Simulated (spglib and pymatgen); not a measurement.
## TiAl2 in Cmmm

Space group Cmmm (No. 65); a = 3.9109 Å, b = 12.0755 Å, c = 3.9889 Å, α = 90.00°, β = 90.00°, γ = 90.00°

| atom | site | symmetry | x | y | z |
|---|---|---|---|---|---|
| Ti | 4i | m2m | 0.0000 | 0.1567 | 0.0000 |
| Al | 2b | mmm | 0.0000 | 0.5000 | 0.0000 |
| Al | 2d | mmm | 0.5000 | 0.5000 | 0.5000 |
| Al | 4j | m2m | 0.5000 | 0.1724 | 0.5000 |

Q: Generate every atomic position in the conventional cell.

A: 12 atoms, in fractional coordinates:

```tsv
atom	x	y	z
Ti	0.0000	0.1567	0.0000
Ti	0.0000	0.8433	0.0000
Ti	0.5000	0.3433	0.0000
Ti	0.5000	0.6567	0.0000
Al	0.0000	0.5000	0.0000
Al	0.5000	0.0000	0.0000
Al	0.0000	0.0000	0.5000
Al	0.5000	0.5000	0.5000
Al	0.0000	0.3276	0.5000
Al	0.0000	0.6724	0.5000
Al	0.5000	0.1724	0.5000
Al	0.5000	0.8276	0.5000
```

Coordinates from mp-11809 of the Materials Project (computed, not measured). (spglib and pymatgen; tolerance 0.01 Å.)
